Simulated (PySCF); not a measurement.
Gas-phase reaction: 2 GeF2 + 6 H + Ge2H6 ⇌ 4 GeH3F

Energies from PySCF, thermal terms from the rigid-rotor harmonic-oscillator model, ideal gas at 1 bar. † marks an energy on the PBE0/def2-TZVP geometry and frequencies; other levels use their own. CCSD(T) freezes the core. 6-31G* has spherical d functions here. Open shells (unrestricted): H (multiplicity 2); the rest are closed-shell singlets. B3LYP is the form with VWN-RPA correlation. Ge: all electrons, no relativistic terms. CCSD(T) isn't extrapolated to the basis-set limit; its ΔH°(298 K) is -1302.1 kJ in def2-SVP and -1345.4 kJ in def2-TZVPP. The harmonic model lacks anharmonicity and excited electronic states, which grow with temperature; levels with a mode under 35 cm⁻¹ are left out. Internal rotation in Ge2H6 is treated as a harmonic vibration of one conformer, which makes the entropy rough.

```csv
level,"ΔE electronic, kJ","ΔH°(298 K), kJ","ΔS°(298 K), J/K","ΔG°(2500 K), kJ"
B3LYP/6-31G*,-1367,-1275,-524,199
B3LYP/def2-TZVP†,-1398,-1304,-522,166
BLYP/def2-TZVP†,-1338,-1244,-522,226
CCSD(T)/def2-SVP†,-1396,-1302,-522,168
CCSD(T)/def2-TZVPP†,-1439,-1345,-522,124
HF/6-31G*,-1151,-1049,-522,434
PBE/def2-SVP,-1322,-1233,-524,235
PBE/def2-TZVP†,-1322,-1228,-522,242
PBE0/def2-TZVP,-1371,-1277,-522,193
LDA/def2-TZVP†,-1487,-1393,-522,77
ωB97X-V/def2-TZVP†,-1422,-1328,-522,141
```
ΔH° is lowest at LDA/def2-TZVP† and highest at HF/6-31G*. No reference value is set beside these.
